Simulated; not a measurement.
# Mg on Ag(111): change of the work function, part 3 of 5

Wanted: Δφ(θ) for Mg/Ag(111), starting from the fcc site.

Plane-wave DFT, PBE, built-in PAW.

So far, work function, upper face (eV): step 2 (the clean slab) 4.47; step 3 (37 atoms, coverage 0.111 ML, cell 3x3) 3.59.

### 4. The covered slab, k-mesh 6×6×1, coverage 0.25 ML

System of this step: Mg/Ag(111). The cell holds 17 atoms: 16 Ag and 1 Mg. Its edges and angles: a = 5.784 Å, b = 5.784 Å, c = 27.657 Å, α = 90.0°, β = 90.0°, γ = 60.0°. Vacuum lies along c.

Another coverage, to see how the dipoles act on each other as their distance changes.

File input.yaml:

```yaml
crystal:
  lattice:
    - [5.7841334702, 1.0e-10, 0.0]
    - [2.892066735, 5.0092065241, 0.0]
    - [0.0, 0.0, 27.6572365163]
  atoms:
    - { symbol: Ag, position: [0.0, 0.0, 0.3254121212] }
    - { symbol: Ag, position: [0.1666666667, 0.1666666667, 0.4107916782] }
    - { symbol: Ag, position: [0.3333333333, 0.3333333333, 0.497158963] }
    - { symbol: Ag, position: [0.0, 0.0, 0.584340422] }
    - { symbol: Ag, position: [0.0, 0.5, 0.3254121212] }
    - { symbol: Ag, position: [0.1666666667, 0.6666666667, 0.4107916782] }
    - { symbol: Ag, position: [0.3333333333, 0.8333333333, 0.497158963] }
    - { symbol: Ag, position: [0.0, 0.5, 0.584340422] }
    - { symbol: Ag, position: [0.5, 0.0, 0.3254121212] }
    - { symbol: Ag, position: [0.6666666667, 0.1666666667, 0.4107916782] }
    - { symbol: Ag, position: [0.8333333333, 0.3333333333, 0.497158963] }
    - { symbol: Ag, position: [0.5, 0.0, 0.584340422] }
    - { symbol: Ag, position: [0.5, 0.5, 0.3254121212] }
    - { symbol: Ag, position: [0.6666666667, 0.6666666667, 0.4107916782] }
    - { symbol: Ag, position: [0.8333333333, 0.8333333333, 0.497158963] }
    - { symbol: Ag, position: [0.5, 0.5, 0.584340422] }
    - { symbol: Mg, position: [0.1666666667, 0.1666666667, 0.6745878788] }
kpoints:
  mp_grid: { grid: [6, 6, 1] }
hamiltonian:
  xc: pbe
scf:
  occupations: { method: fermi_dirac, width: 0.1 }
  convergence: { dr2_threshold: 1.0e-08 }
efield:
  axis: 3
  dipole_correction: true
  ramp_position: 0.97
  ramp_width: 0.06
relax:
  f_tol: 0.02
  max_steps: 60
  constraints: [{ sites: [0, 1, 4, 5, 8, 9, 12, 13] }]
output:
  bader: true
  dos: { projected: true, e_range: [-8, 4] }
  write_potential: true
  write_density: true
  volumetric_format: npy
  elf: true
```

Started as:

```sh
$ dft run input.yaml --threads 4 --pin off --max-ram 12288MiB --backend cpu --events-out ev --progress --plain --runs-dir out
```

Numbers of over 12 decimals in the logs are rounded to 6 here.

Log:

```text
[...]
Crystal: 17 atoms, lattice volume = 801.339 Å³
Basis set: ecut = 420 eV, 15669 PW (Γ), exchange–correlation on 80×80×384 points (8 copies of the dense FFT grid, shifted against one another)
Bands: 189, of which v1, the nominal top of the filled ones, is band 157 counted from 1 (156 counted from 0)
Symmetry: 6 space group operations
[...]
k-points: 7 of 36 (time reversal used)
[...]
SCF iter   1: F=—  HF=-123369.619822 eV  |F-HF|=—  |Δ(HF+E_count)|=         —  Δρ=2.70e-3  dr2=2.88e0  ethr=1.77e-3  p=0.302 e·Å  D=6.82e-2 V/Å  ΔV_dip=-1.89 eV  dr2_dipole=2.02e0  V_vac-E_F(+/−)=2.66/4.54 eV  ⟨swp⟩=6.3  Hψ=5158  notcnv=0  defer=95
[...]
SCF iter   9: F=-123369.525926 eV  HF=-123369.525926 eV  |F-HF|=3.18e-8  |Δ(HF+E_count)|=   3.88e-8  Δρ=9.47e-7  dr2=7.67e-9  ethr=3.18e-12  p=0.187 e·Å  D=4.22e-2 V/Å  ΔV_dip=-1.17 eV  dr2_dipole=5.65e-11  V_vac-E_F(+/−)=3.28/4.45 eV  ⟨swp⟩=16.3  Hψ=9944  notcnv=0
SCF 1 converged in 9 iterations: F = -123369.525926 eV  dr2 = 7.67e-9
[...]
relax step   1: F+E_penalty+E_count = -123369.52592643 eV  Δ(F+E_penalty+E_count) = +0.000e0 eV  max|allowed force component| = 6.412e-1 eV/Å  Δτ_max = 0.0000 Å  (9 SCF iters, accepted)
[...]
SCF iter   9: F=-123369.600798 eV  HF=-123369.600798 eV  |F-HF|=7.13e-10  |Δ(HF+E_count)|=   1.82e-8  Δρ=5.91e-7  dr2=4.49e-9  ethr=3.18e-12  p=0.196 e·Å  D=4.43e-2 V/Å  ΔV_dip=-1.22 eV  dr2_dipole=2.39e-10  V_vac-E_F(+/−)=3.23/4.46 eV  ⟨swp⟩=13.7  Hψ=8571  notcnv=0
SCF 2 converged in 9 iterations: F = -123369.600798 eV  dr2 = 4.49e-9
relax step   2: F+E_penalty+E_count = -123369.60079751 eV  Δ(F+E_penalty+E_count) = -7.487e-2 eV  max|allowed force component| = 5.057e-1 eV/Å  Δτ_max = 0.1374 Å  (9 SCF iters, accepted)
SCF iter   1: F=—  HF=-123369.657444 eV  |F-HF|=—  |Δ(HF+E_count)|=         —  Δρ=1.31e-3  dr2=2.66e-2  ethr=8.08e-5  p=0.196 e·Å  D=4.43e-2 V/Å  ΔV_dip=-1.22 eV  dr2_dipole=8.36e-4  V_vac-E_F(+/−)=3.25/4.47 eV  ⟨swp⟩=6.4  Hψ=4780  notcnv=0  defer=114
[...]
SCF iter   9: F=-123369.651826 eV  HF=-123369.651826 eV  |F-HF|=4.12e-9  |Δ(HF+E_count)|=   4.17e-8  Δρ=6.42e-7  dr2=4.26e-9  ethr=3.18e-12  p=0.211 e·Å  D=4.76e-2 V/Å  ΔV_dip=-1.32 eV  dr2_dipole=1.81e-11  V_vac-E_F(+/−)=3.15/4.47 eV  ⟨swp⟩=13.6  Hψ=8587  notcnv=0
SCF 3 converged in 9 iterations: F = -123369.651826 eV  dr2 = 4.26e-9
relax step   3: F+E_penalty+E_count = -123369.65182575 eV  Δ(F+E_penalty+E_count) = -5.103e-2 eV  max|allowed force component| = 2.208e-1 eV/Å  Δτ_max = 0.1950 Å  (9 SCF iters, accepted)
[...]
relax step   4: F+E_penalty+E_count = -123369.66189619 eV  Δ(F+E_penalty+E_count) = -1.007e-2 eV  max|allowed force component| = 3.540e-2 eV/Å  Δτ_max = 0.0448 Å  (9 SCF iters, accepted)
SCF iter   1: F=—  HF=-123369.662180 eV  |F-HF|=—  |Δ(HF+E_count)|=         —  Δρ=2.89e-4  dr2=6.35e-4  ethr=2.48e-6  p=0.209 e·Å  D=4.72e-2 V/Å  ΔV_dip=-1.30 eV  dr2_dipole=1.14e-6  V_vac-E_F(+/−)=3.16/4.47 eV  ⟨swp⟩=3.0  Hψ=2717  notcnv=0  defer=121
[...]
SCF iter   8: F=-123369.662555 eV  HF=-123369.662555 eV  |F-HF|=2.49e-9  |Δ(HF+E_count)|=   7.00e-9  Δρ=3.09e-7  dr2=7.90e-10  ethr=3.18e-12  p=0.209 e·Å  D=4.72e-2 V/Å  ΔV_dip=-1.31 eV  dr2_dipole=2.61e-11  V_vac-E_F(+/−)=3.16/4.47 eV  ⟨swp⟩=12.4  Hψ=8521  notcnv=0
SCF 5 converged in 8 iterations: F = -123369.662555 eV  dr2 = 7.90e-10
relax step   5: F+E_penalty+E_count = -123369.66255470 eV  Δ(F+E_penalty+E_count) = -6.585e-4 eV  max|allowed force component| = 4.100e-3 eV/Å  Δτ_max = 0.0275 Å  (8 SCF iters, accepted)
[...]
SCF converged after 8 iterations
Free energy (F): -123369.662555 eV
[...]
Internal energy: -123369.450466 eV  (E = F + TS)
E sigma→0 (E₀):  -123369.556510 eV
Entropy (-TS):   -0.212089 eV (-12.476 meV/atom)
Fermi energy:    3.730555 eV
Dipole field:    D = 0.047220 V/Å  (p = 0.209111 e·Å, saw-weighted, corrected)
Work function:   Φ+ = 3.1630 eV   Φ− = 4.4689 eV
[...]
--- Forces (eV/Å), atoms counted from 1 ---
  atom   1  Ag     0.03223287     0.01860966    -0.15520058
  atom   2  Ag     0.00000000     0.00000000     0.15741370
  atom   3  Ag     0.00228501     0.00131925     0.00197317
  atom   4  Ag    -0.00105724    -0.00061040     0.00008037
  atom   5  Ag     0.00000000    -0.03721931    -0.15520058
  atom   6  Ag     0.01673094    -0.00965961     0.15439079
  atom   7  Ag     0.00000000    -0.00263850     0.00197317
  atom   8  Ag    -0.00000000     0.00122080     0.00008037
  atom   9  Ag    -0.03223287     0.01860966    -0.15520058
  atom  10  Ag    -0.00000000     0.01931922     0.15439079
  atom  11  Ag    -0.00228501     0.00131925     0.00197317
  atom  12  Ag     0.00105724    -0.00061040     0.00008037
  atom  13  Ag    -0.00000000    -0.00000000    -0.15767012
  atom  14  Ag    -0.01673094    -0.00965961     0.15439079
  atom  15  Ag     0.00000000     0.00000000     0.00079018
  atom  16  Ag     0.00000000    -0.00000000    -0.00409987
  atom  17  Mg    -0.00000000     0.00000000    -0.00014795
  max |Σ_I F_I| component: 1.72e-5 eV/Å
--- Band table (eV; the first three rows and the last of 7) ---
  k-point 0: bands = [... 153 lower, 3.7347, 3.7738, 3.7738, 4.3792, 4.5034, 4.5034, 4.5376, 4.9632, ... 28 higher]
  k-point 1: bands = [... 153 lower, 2.9979, 3.5474, 3.5867, 3.6298, 4.1239, 4.1824, 4.3167, 4.7213, ... 28 higher]
  k-point 2: bands = [... 153 lower, 2.5405, 3.0343, 3.4132, 3.4249, 3.9959, 4.0011, 4.1791, 4.9217, ... 28 higher]
  k-point 6: bands = [... 153 lower, 1.1772, 2.1744, 2.5493, 2.5917, 3.6712, 4.4483, 4.5654, 5.1431, ... 28 higher]
--- Relaxed structure (5 steps of the walk, 5 accepted, 0 SCFs on fresh bases) ---
  F+E_penalty+E_count = -123369.66255470 eV   max|allowed force component| = 4.100e-3 eV/Å
  atoms:
[...]
- { symbol: Ag, position: [0.166667, 0.166667, 0.4107916782] }
    - { symbol: Ag, position: [0.333657, 0.333657, 0.497354] }
    - { symbol: Ag, position: [-0.00178339, -0.00178339, 0.584044] }
    - { symbol: Ag, position: [-2.7755575615628914e-17, 0.5, 0.3254121212] }
    - { symbol: Ag, position: [0.166667, 0.666667, 0.4107916782] }
    - { symbol: Ag, position: [0.333657, 0.832685, 0.497354] }
    - { symbol: Ag, position: [-0.00178339, 0.503567, 0.584044] }
    - { symbol: Ag, position: [0.5, -1.7959490104895715e-17, 0.3254121212] }
    - { symbol: Ag, position: [0.666667, 0.166667, 0.4107916782] }
    - { symbol: Ag, position: [0.832685, 0.333657, 0.497354] }
    - { symbol: Ag, position: [0.503567, -0.00178339, 0.584044] }
    - { symbol: Ag, position: [0.500000, 0.500000, 0.3254121212] }
    - { symbol: Ag, position: [0.666667, 0.666667, 0.4107916782] }
    - { symbol: Ag, position: [0.833333, 0.833333, 0.496887] }
    - { symbol: Ag, position: [0.500000, 0.500000, 0.588102] }
    - { symbol: Mg, position: [0.166667, 0.166667, 0.661834] }
--- Bader charges: 17 sites ---
  site symbol  charge [e]  shift [e]
     0     Ag     -0.0183     0.0000
     1     Ag      0.0155     0.0000
     2     Ag      0.0042     0.0000
     3     Ag     -0.2608     0.0001
     4     Ag     -0.0182     0.0000
     5     Ag      0.0200     0.0000
     6     Ag      0.0041     0.0000
     7     Ag     -0.2607     0.0001
     8     Ag     -0.0182     0.0000
     9     Ag      0.0200     0.0000
    10     Ag      0.0041     0.0000
    11     Ag     -0.2608     0.0001
    12     Ag     -0.0139     0.0000
    13     Ag      0.0199     0.0000
    14     Ag     -0.0087     0.0000
    15     Ag     -0.0507     0.0000
    16     Mg      0.8225     0.0003
  estimated error of the sums over rays = 2.9e-4 e
```

The job ended after 3 min (4 threads of Arm Neoverse V1, shared host; peak memory 3.5 GiB).

The steps of the relaxation:

| step | energy less that of the first step (eV) | largest force component (eV/Å) |
| --- | --- | --- |
| 1 | 0.0000 | 0.6412 |
| 2 | -0.0749 | 0.5057 |
| 3 | -0.1259 | 0.2208 |
| 4 | -0.1360 | 0.0354 |
| 5 | -0.1366 | 0.0041 |

Forces are held to the 6 operations that the run works with; a distortion that breaks them can't arise in this run.

The atoms that moved most (Å):

| atom | dx | dy | dz | length |
| --- | --- | --- | --- | --- |
| Mg17 | 0.000 | 0.000 | -0.353 | 0.353 |
| Ag16 | 0.000 | 0.000 | 0.104 | 0.104 |
| Ag12 | 0.015 | -0.009 | -0.008 | 0.020 |
| Ag4 | -0.015 | -0.009 | -0.008 | 0.020 |
| Ag8 | 0.000 | 0.018 | -0.008 | 0.020 |
| Ag15 | 0.000 | 0.000 | -0.008 | 0.008 |
| Ag11 | -0.003 | 0.002 | 0.005 | 0.006 |
| Ag7 | 0.000 | -0.003 | 0.005 | 0.006 |

The relaxed structure:

```cif
data_structure
_symmetry_space_group_name_H-M 'P 1'
_symmetry_Int_Tables_number 1
_cell_length_a 5.7841
_cell_length_b 5.7841
_cell_length_c 27.6572
_cell_angle_alpha 90.000
_cell_angle_beta 90.000
_cell_angle_gamma 60.000
_cell_volume 801.34
loop_
_atom_site_label
_atom_site_type_symbol
_atom_site_fract_x
_atom_site_fract_y
_atom_site_fract_z
_atom_site_occupancy
Ag1 Ag 0.00000 0.00000 0.32541 1
Ag2 Ag 0.16667 0.16667 0.41079 1
Ag3 Ag 0.33366 0.33366 0.49735 1
Ag4 Ag 0.99822 0.99822 0.58404 1
Ag5 Ag 0.00000 0.50000 0.32541 1
Ag6 Ag 0.16667 0.66667 0.41079 1
Ag7 Ag 0.33366 0.83269 0.49735 1
Ag8 Ag 0.99822 0.50357 0.58404 1
Ag9 Ag 0.50000 0.00000 0.32541 1
Ag10 Ag 0.66667 0.16667 0.41079 1
Ag11 Ag 0.83269 0.33366 0.49735 1
Ag12 Ag 0.50357 0.99822 0.58404 1
Ag13 Ag 0.50000 0.50000 0.32541 1
Ag14 Ag 0.66667 0.66667 0.41079 1
Ag15 Ag 0.83333 0.83333 0.49689 1
Ag16 Ag 0.50000 0.50000 0.58810 1
Mg17 Mg 0.16667 0.16667 0.66183 1
```

This step gave:

```
energy at zero smearing        : -123369.5565 eV
work function, upper face      : 3.163 eV
work function, lower face      : 4.469 eV
dipole along the normal        : 0.2091 e·Å
step between the vacuum levels : -1.306 eV
```

The density of states has structure finer than the step of the table below, so its rows give means over 0.5 eV, whole bins alone (the curve runs from -8 to 1.98 eV). Peaks (eV: height): -4.75: 82.2, -4.63: 89.4, -4.54: 82.6, -3.88: 75.2, -3.52: 64.5, -3.07: 78.6, -2.98: 83.9.

The density of states by energy, zero at the Fermi level; means over each step:

| energy (eV) | density of states (states/eV a cell) |
| --- | --- |
| -7.5 | 0.122 |
| -7.0 | 1.20 |
| -6.5 | 2.53 |
| -6.0 | 31.5 |
| -5.5 | 45.2 |
| -5.0 | 40.6 |
| -4.5 | 59.1 |
| -4.0 | 51.4 |
| -3.5 | 51.5 |
| -3.0 | 43.8 |
| -2.5 | 3.12 |
| -2.0 | 5.39 |
| -1.5 | 3.50 |
| -1.0 | 4.26 |
| -0.5 | 4.79 |
| 0.0 | 5.28 |
| 0.5 | 6.74 |
| 1.0 | 4.26 |
| 1.5 | 7.15 |

Projected DOS per atom over height of the atomic layer and energy from the Fermi level. Layers: Ag4 Ag4 Ag4 Ag4 Mg from below.

Ten even steps from '_' (0.00 states/eV) to '@' (4.05 states/eV), each cell a mean:
```
__________
__________
__________
________..
__________
________..
__________
________..
________..
__________
------..__
@@%%%%**__
@@**%%@@__
@@++**@@__
@@@@%%@@__
++++++**__
**##**##__
--##**==__
__________
__________
__________
__________
```
Columns: height of the atomic layer (Å) from 9 to 18.3 (not evenly spaced); rows upwards: energy from the Fermi level (eV) from -7.96 to 1.95.

Electrostatic potential energy in the ca plane at fractional y = 0.167, with atoms of Ag and Mg within 0.2 Å of it. With pseudopotentials it is smooth inside the atoms' cores, unlike the true potential.

Ten even steps from '0' (-31 eV) to '9' (7 eV), each cell a mean:
```
47899889998645789754689988899999999999999999
57899888998645789754689999999999999999999999
78987546899867899877799999999999999999999999
89973001589988999998999999999999999999999999
99961000389999999999999999999999999999999999
99972000489999999999999999999999999999999999
88985223799888999987899999999999999999999999
57998777998756799865689999999999999999999999
47899989998644789754589999999999999999999999
67998777998755799865788877889999999999999999
88985223799888999988888643578999999999999999
99972000489999999999987300058999999999999999
99961000389999999999987200058999999999999999
89973001589989999998988510268999999999999999
78987546899877899877788766788999999999999999
```
Columns run along c (16.0 Å, from fractional 0.34 to 0.91 of the cell; values clipped at the 3rd and 97th percentile), rows up along a (5.8 Å). Atoms in or near the plane, at fractional coordinates: Ag at (0.41, 0.17), Ag at (0.41, 0.67), Mg at (0.66, 0.17).

Valence density in the ca plane at fractional y = 0.167, with atoms of Ag and Mg within 0.2 Å of it. It is the smooth field of the valence electrons, not physical close to the nuclei.

Values in e/Å³, 8 rows by 16 columns, each cell a mean:
```
 1  0  0  0  1  0  1  1  0  0  0  0  0  0  0  0
 0  1  3  0  0  0  0  0  0  0  0  0  0  0  0  0
 0  4 12  1  0  0  0  0  0  0  0  0  0  0  0  0
 0  1  3  0  0  0  0  0  0  0  0  0  0  0  0  0
 1  0  0  0  1  0  1  1  0  0  0  0  0  0  0  0
 0  1  3  0  0  0  0  0  0  1  0  0  0  0  0  0
 0  4 12  1  0  0  0  0  4 11  0  0  0  0  0  0
 0  1  3  0  0  0  0  0  1  1  0  0  0  0  0  0
```
Columns run along c (16.0 Å, from fractional 0.34 to 0.91 of the cell), rows up along a (5.8 Å). Atoms in or near the plane, at fractional coordinates: Ag at (0.41, 0.17), Ag at (0.41, 0.67), Mg at (0.66, 0.17).

ELF in the ca plane at fractional y = 0.167, with atoms of Ag and Mg within 0.2 Å of it. It is the smooth field of the valence electrons, not physical close to the nuclei.

Values, 8 rows by 16 columns, each cell a mean:
```
0.25 0.16 0.17 0.17 0.32 0.20 0.25 0.28 0.31 0.49 0.77 0.57 0.15 0.01 0.00 0.00
0.19 0.25 0.39 0.18 0.21 0.17 0.19 0.21 0.20 0.23 0.21 0.08 0.01 0.00 0.00 0.00
0.19 0.40 0.69 0.24 0.18 0.16 0.18 0.19 0.15 0.06 0.02 0.00 0.00 0.00 0.00 0.00
0.19 0.26 0.42 0.19 0.20 0.17 0.19 0.20 0.19 0.21 0.18 0.07 0.01 0.00 0.00 0.00
0.25 0.16 0.17 0.17 0.32 0.20 0.25 0.28 0.31 0.50 0.75 0.54 0.14 0.01 0.00 0.00
0.19 0.25 0.39 0.18 0.21 0.17 0.18 0.23 0.20 0.19 0.72 0.89 0.45 0.05 0.00 0.00
0.19 0.40 0.69 0.23 0.18 0.17 0.17 0.26 0.24 0.31 0.56 0.94 0.58 0.08 0.00 0.00
0.19 0.26 0.42 0.19 0.20 0.17 0.18 0.23 0.20 0.19 0.71 0.89 0.46 0.05 0.00 0.00
```
Columns run along c (16.0 Å, from fractional 0.34 to 0.91 of the cell), rows up along a (5.8 Å). Atoms in or near the plane, at fractional coordinates: Ag at (0.41, 0.17), Ag at (0.41, 0.67), Mg at (0.66, 0.17).

The relaxation took 5 steps and lowered the energy by 0.14 eV; the largest force on the free atoms ends at 0.0041 eV/Å.

By hand: a sheet of dipoles makes a step −p/(ε₀A) in the electron's potential. With e/ε₀ = 180.95 V·Å, p = 0.2091 e·Å and A = 28.97 Å², that is −180.95 × (0.2091) / 28.97 = -1.306 eV, and the two vacuum levels of the run differ by -1.306 eV.

The covered face has 3.16 eV, -1.31 eV against the clean one; the bare back face has moved by +0.02 eV, a measure of how thin the slab is.

### 5. The covered slab, k-mesh 6×6×1, coverage 0.5 ML

System of this step: Mg/Ag(111). The cell holds 18 atoms: 16 Ag and 2 Mg. Cell: a = 5.784 Å, b = 5.784 Å, c = 27.657 Å, α = 90.0°, β = 90.0°, γ = 60.0°. Vacuum lies along c.

Another coverage, to see how the dipoles act on each other as their distance changes.

Changes to input.yaml since step 4:

```diff
@@ -23,2 +23,3 @@
     - { symbol: Mg, position: [0.1666666667, 0.1666666667, 0.6745878788] }
+    - { symbol: Mg, position: [0.6666666667, 0.1666666667, 0.6745878788] }
 kpoints:
@@ -45,2 +46 @@
   volumetric_format: npy
-  elf: true
```

Log:

```text
[...]
Crystal: 18 atoms, lattice volume = 801.339 Å³
Basis set: ecut = 420 eV, 15669 PW (Γ), exchange–correlation on 80×80×384 points (8 copies of the dense FFT grid, shifted against one another)
Bands: 195, of which v1, the nominal top of the filled ones, is band 162 counted from 1 (161 counted from 0)
Symmetry: 4 space group operations
[...]
2     Ag      0.0030     0.0000
     3     Ag     -0.5655     0.0000
     4     Ag     -0.0180     0.0000
     5     Ag      0.0227     0.0000
     6     Ag     -0.0137     0.0000
     7     Ag     -0.1801     0.0000
[...]
14     Ag     -0.0137     0.0000
    15     Ag     -0.1801     0.0000
    16     Mg      0.7472     0.0000
    17     Mg      0.7472     0.0000
  estimated error of the sums over rays = 2.8e-4 e
[key lines of the parts left out:]
SCF converged after 8 iterations
Free energy (F): -125293.472464 eV
Fermi energy:    3.831192 eV
Dipole field:    D = 0.030191 V/Å  (p = 0.133699 e·Å, saw-weighted, corrected)
Work function:   Φ+ = 3.6621 eV   Φ− = 4.4970 eV
```

Run time: 7.4 min. Hardware: 4 threads; peak memory 4.1 GiB.

Relaxation path:

| step | energy less that of the first step (eV) | largest force component (eV/Å) |
| --- | --- | --- |
| 1 | 0.0000 | 0.3542 |
| 2 | -0.0769 | 0.1937 |
| 3 | -0.0950 | 0.1431 |
| 4 | -0.1055 | 0.0113 |
| 5 | -0.1059 | 0.0060 |
| 6 | -0.1061 | 0.0042 |

The run keeps the 4 symmetry operations that it works with, so distortions that break them were not tested.

The atoms that moved most (Å):

| atom | dx | dy | dz | length |
| --- | --- | --- | --- | --- |
| Mg17 | 0.000 | -0.276 | -0.224 | 0.356 |
| Mg18 | 0.000 | -0.276 | -0.224 | 0.356 |
| Ag8 | 0.000 | 0.009 | 0.085 | 0.086 |
| Ag16 | 0.000 | 0.009 | 0.085 | 0.086 |
| Ag12 | 0.000 | -0.018 | -0.030 | 0.035 |
| Ag4 | 0.000 | -0.018 | -0.030 | 0.035 |
| Ag11 | 0.000 | 0.000 | 0.021 | 0.021 |
| Ag3 | 0.000 | 0.000 | 0.021 | 0.021 |

The relaxed structure:

```xyz
18
Lattice="5.7841 0.0000 0.0000 2.8921 5.0092 0.0000 0.0000 0.0000 27.6572" Properties=species:S:1:pos:R:3
Ag    0.0000    0.0000    9.0000
Ag    1.4460    0.8349   11.3614
Ag    2.8921    1.6702   13.7713
Ag    0.0000   -0.0184   16.1311
Ag    1.4460    2.5046    9.0000
Ag    2.8921    3.3395   11.3614
Ag    4.3381    4.1641   13.7451
Ag    1.4460    2.5132   16.2464
Ag    2.8921    0.0000    9.0000
Ag    4.3381    0.8349   11.3614
Ag    5.7841    1.6702   13.7713
Ag    2.8921   -0.0184   16.1311
Ag    4.3381    2.5046    9.0000
Ag    5.7841    3.3395   11.3614
Ag    7.2302    4.1641   13.7451
Ag    4.3381    2.5132   16.2464
Mg    1.4460    0.5589   18.4330
Mg    4.3381    0.5589   18.4330
```

The relaxation took 6 steps and lowered the energy by 0.11 eV; the largest force on the free atoms ends at 0.0042 eV/Å.

The covered face has 3.66 eV, -0.81 eV against the clean one; the bare back face has moved by +0.05 eV, a measure of how thin the slab is.

(Continued in part 4 of 5.)

[Logs are printed without paths, hosts, clocks, repeated set-up lines and the standing remarks that a program may print on its own settings, such as how far it seeks lower states.]

[Hosts, paths, dates, database ids (printed as entryN), source tags and the programs' standing remarks are cut or masked in the printed files.]

[Maps of the electrostatic potential energy from the program leave out the sawtooth potential of an applied field or a dipole correction, so their vacuum need not be flat; planar profiles and work functions include it.]

[The density of states shown here was stored with 400 of the rows of the run's finer table, so its peaks can read low, often by over a quarter, or be missed, and its means over a window can be off by a tenth or more.]
